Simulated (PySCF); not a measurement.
Gas-phase reaction: 2 SiF2(OH)2 + 3 Si2H6 ⇌ 2 SiH2 + 4 H3SiOH + 2 SiHF2

Energies from PySCF, thermal terms from the rigid-rotor harmonic-oscillator model, ideal gas at 1 bar. † marks an energy on the PBE0/def2-TZVP geometry and frequencies; other levels use their own. 6-31G* has spherical d functions here. Open shells (unrestricted): SiHF2 (multiplicity 2); the rest are closed-shell singlets. SiF2(OH)2, H3SiOH, SiHF2: computed as isolated molecules; such fragments, hydroxides, amides, oligomers or adducts are transient or little studied in the gas.

PBE0/def2-QZVP† gives ΔH°(298 K) = 975 kJ.

Task: What do M06-2X/def2-TZVP†, ωB97X-V/def2-TZVP†, HF/6-31G* give?

Result: M06-2X/def2-TZVP†: 945 kJ; ωB97X-V/def2-TZVP†: 991 kJ; HF/6-31G*: 861 kJ. For scale, ΔH°(298 K) is 975 kJ at this level, 956 kJ at ωB97M-V/def2-TZVP†, and runs from 831 to 1085 kJ over the 19 levels computed.
